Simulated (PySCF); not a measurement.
PySCF input file for C2H2BFO2, SMILES B1(F)OCC1=O, TDA-PBE/def2-SVPD. The structure is a stationary point at B3LYP-D3(BJ)/def2-SVP. This is a generated structure with no PubChem entry under its InChIKey; it may be hypothetical.

```python
import numpy as np
from pyscf import gto, scf, dft, tdscf

mol = gto.M(
    atom='''
    O     1.21245857   -1.69560018    0.00000000
    C     0.38862247   -0.82809992    0.00000000
    C    -1.16580969   -0.84578861    0.00000000
    O    -1.20675747    0.61898680    0.00000000
    B     0.14429392    0.78256393    0.00000000
    F     0.79644721    1.91818232   -0.00000000
    H    -1.63599001   -1.26011118   -0.90591660
    H    -1.63599002   -1.26011118    0.90591659
    ''',
    basis='def2-SVPD',
    charge=0,
    spin=0,
    symmetry=True,
    max_memory=1600,
    verbose=4,
)
mf = dft.RKS(mol, xc='pbe').density_fit(auxbasis='def2-universal-jkfit')
mf.grids.level = 3
mf.conv_tol = 1e-9
mf.max_cycle = 100
mf.kernel()
mf.grids = dft.Grids(mol).set(level=1).build(with_non0tab=True)  # coarser grid for the response kernel
td = tdscf.TDA(mf)
td.singlet = True
td.nstates = 10
td.conv_tol = 1e-4
td.positive_eig_threshold = 1e-6
td.kernel(x0=td.get_init_guess(mf, 15))
td.analyze()
tt = tdscf.TDA(mf)
tt.singlet = False
tt.nstates = 4
tt.conv_tol = 1e-4
tt.positive_eig_threshold = 1e-6
tt.kernel(x0=tt.get_init_guess(mf, 9))
tt.analyze(verbose=3)
```

Output:

```
PySCF version 2.14.0

[INPUT] verbose = 4
[INPUT] num. atoms = 8
[INPUT] num. electrons = 44
[INPUT] charge = 0
[INPUT] spin (= nelec alpha-beta = 2S) = 0
[INPUT] symmetry True subgroup None
[INPUT] Mole.unit = angstrom
[INPUT] Symbol           X                Y                Z      unit          X                Y                Z       unit  Magmom
[INPUT]  1 O      1.212458570000  -1.695600180000   0.000000000000 AA    2.291214634682  -3.204219956963   0.000000000000 Bohr   0.0
[INPUT]  2 C      0.388622470000  -0.828099920000   0.000000000000 AA    0.734390034152  -1.564882052574   0.000000000000 Bohr   0.0
[INPUT]  3 C     -1.165809690000  -0.845788610000   0.000000000000 AA   -2.203061027464  -1.598308832177   0.000000000000 Bohr   0.0
[INPUT]  4 O     -1.206757470000   0.618986800000   0.000000000000 AA   -2.280441117073   1.169715526721   0.000000000000 Bohr   0.0
[INPUT]  5 B      0.144293920000   0.782563930000   0.000000000000 AA    0.272675990240   1.478831502663   0.000000000000 Bohr   0.0
[INPUT]  6 F      0.796447210000   1.918182320000   0.000000000000 AA    1.505067099574   3.624839241783   0.000000000000 Bohr   0.0
[INPUT]  7 H     -1.635990010000  -1.260111180000  -0.905916600000 AA   -3.091573061424  -2.381265016703  -1.711934265697 Bohr   0.0
[INPUT]  8 H     -1.635990020000  -1.260111180000   0.905916590000 AA   -3.091573080322  -2.381265016703   1.711934246800 Bohr   0.0

nuclear repulsion = 206.681217790238
point group symmetry = Cs
symmetry origin: [-2.57689930e-09 -2.14741598e-09 -4.29483207e-10]
symmetry axis x: [1.00000000e+00 2.42629227e-09 1.73843530e-10]
symmetry axis y: [ 2.42629227e-09 -1.00000000e+00 -1.74570511e-10]
symmetry axis z: [-1.73843530e-10 -1.74570506e-10  1.00000000e+00]
num. orbitals of irrep A' = 98
num. orbitals of irrep A" = 47
number of shells = 59
number of NR pGTOs = 209
number of NR cGTOs = 145
basis = def2-SVPD
ecp = {}


[settings echo left out]
init E= -352.72300464333
HOMO (A') = -0.295322545963028  LUMO (A") = -0.165989018864368  gap/eV = 3.51934
cycle= 1 E= -351.809643076584  delta_E= 0.913  |g|= 0.977  |ddm|= 4.12
HOMO (A') = -0.109182419220047  LUMO (A") = -0.0479068867780377  gap/eV = 1.66739
cycle= 2 E= -350.58301650184  delta_E= 1.23  |g|= 2.62  |ddm|= 3.93
HOMO (A') = -0.217521053191855  LUMO (A") = -0.114651107289455  gap/eV = 2.79923
cycle= 3 E= -351.972677673534  delta_E= -1.39  |g|= 0.304  |ddm|= 3.17
HOMO (A') = -0.222235417352368  LUMO (A") = -0.130591697144938  gap/eV = 2.49375
cycle= 4 E= -351.984940858993  delta_E= -0.0123  |g|= 0.198  |ddm|= 0.432
HOMO (A') = -0.234490944683887  LUMO (A") = -0.136648277480948  gap/eV = 2.66243
cycle= 5 E= -351.991276095735  delta_E= -0.00634  |g|= 0.0771  |ddm|= 0.211
HOMO (A') = -0.228006809637566  LUMO (A") = -0.132461006027708  gap/eV = 2.59993
cycle= 6 E= -351.992414995088  delta_E= -0.00114  |g|= 0.0213  |ddm|= 0.0849
HOMO (A') = -0.226664299254273  LUMO (A") = -0.13100127699843  gap/eV = 2.60312
cycle= 7 E= -351.992495623635  delta_E= -8.06e-05  |g|= 0.00544  |ddm|= 0.0223
HOMO (A') = -0.227165750703089  LUMO (A") = -0.131395268435849  gap/eV = 2.60605
cycle= 8 E= -351.992501768252  delta_E= -6.14e-06  |g|= 0.00121  |ddm|= 0.00668
HOMO (A') = -0.227172733245188  LUMO (A") = -0.131409429034874  gap/eV = 2.60585
cycle= 9 E= -351.992502069181  delta_E= -3.01e-07  |g|= 0.000389  |ddm|= 0.00216
HOMO (A') = -0.227188104743444  LUMO (A") = -0.131402380800648  gap/eV = 2.60646
cycle= 10 E= -351.992502103707  delta_E= -3.45e-08  |g|= 0.000124  |ddm|= 0.000699
HOMO (A') = -0.227195658553245  LUMO (A") = -0.131411890464858  gap/eV = 2.60641
cycle= 11 E= -351.992502106905  delta_E= -3.2e-09  |g|= 5.6e-05  |ddm|= 0.000207
HOMO (A') = -0.227191333784648  LUMO (A") = -0.131408663316798  gap/eV = 2.60638
cycle= 12 E= -351.992502107643  delta_E= -7.37e-10  |g|= 5.62e-06  |ddm|= 8.17e-05
HOMO (A') = -0.2271914575827  LUMO (A") = -0.131408456277474  gap/eV = 2.60639
Extra cycle  E= -351.992502107635  delta_E= 7.62e-12  |g|= 8.57e-06  |ddm|= 1.96e-05
converged SCF energy = -351.992502107635
tot grids = 36144
Overwritten attributes  positive_eig_threshold  of <class 'pyscf.tdscf.rks.TDA'>


******** <class 'pyscf.tdscf.rks.TDA'> for <class 'pyscf.df.df_jk.DFSymAdaptedRKS'> ********
nstates = 10 singlet
deg_eia_thresh = 1.000e-03
wfnsym = None
conv_tol = 0.0001
eigh lindep = 1e-12
eigh level_shift = 0
eigh max_cycle = 100


Excitation energies (eV)
[2.94030447 5.49751891 5.75518924 5.97461339 6.42683434 6.54011312
 6.67874567 7.25336892 7.56546506 7.81680583]

** Singlet excitation energies and oscillator strengths **
Excited State   1:   A"      2.94030 eV    421.67 nm  f=0.0012
      22 -> 23       -0.70591
Excited State   2:   A'      5.49752 eV    225.53 nm  f=0.0029
      21 -> 23       -0.69166
Excited State   3:   A"      5.75519 eV    215.43 nm  f=0.0000
      20 -> 23       -0.70267
Excited State   4:   A'      5.97461 eV    207.52 nm  f=0.0168
      22 -> 24        0.70309
Excited State   5:   A'      6.42683 eV    192.92 nm  f=0.0147
      22 -> 25       -0.69941
Excited State   6:   A"      6.54011 eV    189.58 nm  f=0.0206
      22 -> 26        0.70103
Excited State   7:   A'      6.67875 eV    185.64 nm  f=0.0580
      22 -> 27       -0.69333
Excited State   8:   A"      7.25337 eV    170.93 nm  f=0.0011
      17 -> 23        0.17355
      18 -> 23        0.68068
Excited State   9:   A"      7.56547 eV    163.88 nm  f=0.0007
      17 -> 23       -0.67071
      18 -> 23        0.15502
      22 -> 29       -0.15086
Excited State  10:   A'      7.81681 eV    158.61 nm  f=0.0057
      19 -> 23       -0.14981
      22 -> 28        0.67868

** Transition electric dipole moments (AU) **
state          X           Y           Z        Dip. S.      Osc.
  1         0.0000      0.0000      0.1301      0.0169      0.0012
  2        -0.1286      0.0703     -0.0000      0.0215      0.0029
  3         0.0000     -0.0000      0.0123      0.0002      0.0000
  4         0.1938     -0.2783     -0.0000      0.1150      0.0168
  5        -0.0630     -0.2992      0.0000      0.0935      0.0147
  6         0.0000     -0.0000      0.3586      0.1286      0.0206
  7        -0.5107     -0.3060     -0.0000      0.3544      0.0580
  8         0.0000      0.0000      0.0785      0.0062      0.0011
  9         0.0000      0.0000      0.0615      0.0038      0.0007
 10         0.1380      0.1035      0.0000      0.0297      0.0057

** Transition velocity dipole moments (imaginary part, AU) **
state          X           Y           Z        Dip. S.      Osc.
  1        -0.0000     -0.0000     -0.0370      0.0014      0.0085
  2         0.0402     -0.0194     -0.0000      0.0020      0.0066
  3         0.0000      0.0000     -0.0238      0.0006      0.0018
  4         0.0203     -0.0380      0.0000      0.0019      0.0056
  5        -0.0426     -0.0762     -0.0000      0.0076      0.0215
  6        -0.0000     -0.0000      0.0055      0.0000      0.0001
  7        -0.0705     -0.0341     -0.0000      0.0061      0.0167
  8        -0.0000     -0.0000     -0.0043      0.0000      0.0000
  9        -0.0000     -0.0000      0.0087      0.0001      0.0002
 10        -0.0020      0.0378      0.0000      0.0014      0.0033

** Transition magnetic dipole moments (imaginary part, AU) **
state          X           Y           Z
  1        -0.5997      0.7894      0.0000
  2        -0.0000      0.0000     -0.5377
  3         0.0451      0.2824      0.0000
  4         0.0000     -0.0000     -0.1509
  5        -0.0000      0.0000      0.2997
  6         0.5985     -0.1420     -0.0000
  7         0.0000     -0.0000      0.0982
  8         0.0965      0.1720      0.0000
  9        -0.0266     -0.0997     -0.0000
 10         0.0000     -0.0000     -0.4560


******** <class 'pyscf.tdscf.rks.TDA'> for <class 'pyscf.df.df_jk.DFSymAdaptedRKS'> ********
nstates = 4 triplet
deg_eia_thresh = 1.000e-03
wfnsym = None
conv_tol = 0.0001
eigh lindep = 1e-12
eigh level_shift = 0
eigh max_cycle = 100


Excitation energies (eV)
[2.20921682 4.6603816  5.20331654 5.63554866]

** Triplet excitation energies and oscillator strengths **
Excited State   1:   A"      2.20922 eV    561.21 nm  f=0.0000
Excited State   2:   A'      4.66038 eV    266.04 nm  f=0.0000
Excited State   3:   A"      5.20332 eV    238.28 nm  f=0.0000
Excited State   4:   A'      5.63555 eV    220.00 nm  f=0.0000
```

The calculation finished and met its thresholds.

Cost: roughly 50 core-seconds.
